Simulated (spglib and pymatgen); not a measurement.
Space group I4/m (No. 87); a = b = 5.7205 Å, c = 8.3457 Å, α = β = γ = 90.00°

```tsv
atom	site	symmetry	x	y	z
Sr	4d	-4..	0.0000	0.5000	0.2500
Cd	2b	4/m..	0.0000	0.0000	0.5000
W	2a	4/m..	0.0000	0.0000	0.0000
O	8h	m..	0.2930	0.1633	0.0000
O	4e	4..	0.0000	0.0000	0.2306
```

Question: Compute the powder pattern for Mo Kα radiation (λ = 0.71073 Å).

Answer: Simulated powder pattern, Mo Kα, λ = 0.71073 Å (kinematic, ideal powder, no thermal factors, no anomalous dispersion; the 30 strongest lines at most, above 1 %, up to 2θ = 45°):

```
2θ (°)  d (Å)  I/Imax (%)          hkl
------  -----  ----------  -----------
8.64    4.718          11        (101)
9.77    4.173         7.9        (002)
10.08   4.045          13        (110)
14.06   2.904         100        (112)
14.27   2.860          56        (200)
16.71   2.446         4.0  (211)+(121)
19.61   2.086          18        (004)
20.24   2.022          29        (220)
22.10   1.854         3.3        (114)
22.52   1.820         2.2        (222)
22.66   1.809         4.5  (310)+(130)
24.34   1.686          26        (204)
24.73   1.660          51  (312)+(132)
26.36   1.559         1.8  (321)+(231)
28.33   1.452          21        (224)
28.78   1.430         9.2        (400)
30.14   1.367         3.5  (314)+(134)
31.35   1.315          12        (116)
32.16   1.283         9.2        (332)
32.26   1.279          13  (240)+(420)
35.07   1.180         9.7        (404)
37.60   1.103          14  (316)+(136)
38.04   1.091          15  (244)+(424)
38.30   1.083          12  (152)+(512)
39.83   1.043         1.8        (008)
41.15   1.011         2.8        (440)
42.52   0.980         4.5        (208)
43.07   0.968         3.7        (336)
43.69   0.955         8.9  (532)+(352)
43.77   0.953         2.5        (600)
```

Coordinates from mp-18757 of the Materials Project (computed, not measured). By spglib and pymatgen, symprec 0.01 Å.
